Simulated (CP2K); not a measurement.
Two runs for the C K edge of aminoketene. Run A: CP2K XAS_TDP, all-electron GAPW, PBEh(45%), aug-cc-pVDZ, TDA, no relativity. Run B differs in one setting.

First lines with a strength over 0.0015. A:

| atom | energy (eV) | states | strength, one atom |
| --- | --- | --- | --- |
| C2 (bonded to C, N and H) | 282.46 | 1 | 0.0016 |
|  | 283.71 | 1 | 0.0408 |
|  | 284.95 | 1 | 0.0036 |
|  | 285.42 | 1 | 0.0070 |
|  | 286.35 | 1 | 0.0080 |
| C3 (bonded to C and O) | 281.94 | 1 | 0.0740 |
|  | 285.16 | 1 | 0.0695 |
|  | 288.34 | 1 | 0.0017 |
|  | 293.97 | 1 | 0.0057 |
|  | 295.57 | 1 | 0.0044 |

B:

| atom | energy (eV) | states | strength, one atom |
| --- | --- | --- | --- |
| C2 (bonded to C, N and H) | 288.29 | 1 | 0.0016 |
|  | 289.55 | 1 | 0.0400 |
|  | 290.78 | 1 | 0.0035 |
|  | 291.26 | 1 | 0.0069 |
|  | 292.18 | 1 | 0.0079 |
| C3 (bonded to C and O) | 288.83 | 1 | 0.0722 |
|  | 292.06 | 1 | 0.0679 |
|  | 295.23 | 1 | 0.0017 |
|  | 300.86 | 1 | 0.0055 |
|  | 302.47 | 1 | 0.0043 |

Q: Which was it: GW2X switched on, the functional, scalar relativity switched on, the basis?

GW2X switched on. GW2X shifts an atom's lines together and keeps their spacings. Against PBEh(45%) in aug-cc-pVDZ, the leading lines move by +5.84 eV (C2, to 289.55) and +6.89 eV (C3, to 288.83).

Measured cost of this study's runs, whether or not they are used above (CP2K, core-level spectrum, PBEh(45%), all-electron, C2H3NO, 7 atoms, basis aug-cc-pVDZ): 2 runs, 18 to 55 s each, on 2 threads of Arm Neoverse V1, shared host.

[Hosts, paths, dates, database ids (printed as entryN), source tags and the programs' standing remarks are cut or masked in the printed files.]
